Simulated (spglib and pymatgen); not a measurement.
Al₂Mo₃C in P4₁32

```cif
data_C4Al8Mo12
_chemical_formula_sum 'Al8 Mo12 C4'
_space_group_name_H-M_alt 'P4132'
_space_group_IT_number 213
_space_group_name_Hall 'P 4bd 2ab 3'
_cell_length_a 6.85360
_cell_length_b 6.85360
_cell_length_c 6.85360
_cell_angle_alpha 90.000
_cell_angle_beta 90.000
_cell_angle_gamma 90.000
loop_
_atom_site_label
_atom_site_type_symbol
_atom_site_symmetry_multiplicity
_atom_site_Wyckoff_symbol
_atom_site_fract_x
_atom_site_fract_y
_atom_site_fract_z
_atom_site_occupancy
Al1 Al 8 c 0.06682 0.06682 0.06682 1
Mo1 Mo 12 d 0.12500 0.20157 0.45157 1
C1 C 4 a 0.37500 0.37500 0.37500 1
```

Task: Do the factor-group analysis of the Γ-point phonons.

Result: Point group 432, 24 atoms in the primitive cell, 72 modes. Γ = 2A1 + 4A2 + 6E + 10T1 + 8T2. Acoustic: T1. IR active: 9T1. Raman active: 2A1 + 6E + 8T2. Silent: 4A2. (Labels as in phonopy's character tables, standard setting.)

Task: State what symmetry allows for the dielectric, piezoelectric and elastic tensors.

Result: 
```
Property                                                                               Result
------------------------  -------------------------------------------------------------------
Point group                                                                               432
Centre of inversion                                                                        no
Chiral (Sohncke) group                                                                    yes
Spontaneous polarisation                                                            forbidden
Dielectric tensor                                       1 independent; non-zero ε11, ε22, ε33
Piezoelectric tensor                                                                 all zero
Elastic tensor            3 independent; non-zero C11, C12, C13, C22, C23, C33, C44, C55, C66
```

(Cartesian frame: a along x, b in the xy plane; Voigt indices.)

Structure: Materials Project mp-18093, relaxed with DFT. (spglib and pymatgen; tolerance 0.01 Å.)
